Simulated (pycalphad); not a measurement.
CALPHAD calculation (pycalphad, COST 507 light-alloy database (1999)), 1 atm. The database dates from 1999; later assessments differ in places, in temperatures and in the compounds included. Amounts are mole fractions of atoms.

### Question
Give the equilibrium state of Cr-35.4Zn (at.%) at 697 °C.

### Answer
bcc, fraction 0.640, with <0.01 Zn at.%; liquid, fraction 0.360, with 98.2 Zn at.%.

### Question
Give the equilibrium state of Cr-35.4Zn (at.%) at 217 °C.

### Answer
```
T = 490.00 K, P = 101325 Pa, N = 1 mol of atoms
G = -16230 J/mol, H = 4609 J/mol, S = 42.53 J/(mol K)  (SER reference)
chemical potentials (J/mol): Cr -12800, Zn -22489
phase             fraction      x(Cr)      x(Zn)
BCC_A2              0.6188     1.0000   3.67e-05
CRZN13              0.3812     0.0714     0.9286
```

Database names, with the compositions (at.%) that they take in these runs: CRZN13: Zn 93 Cr 7. BCC_A2 is bcc.
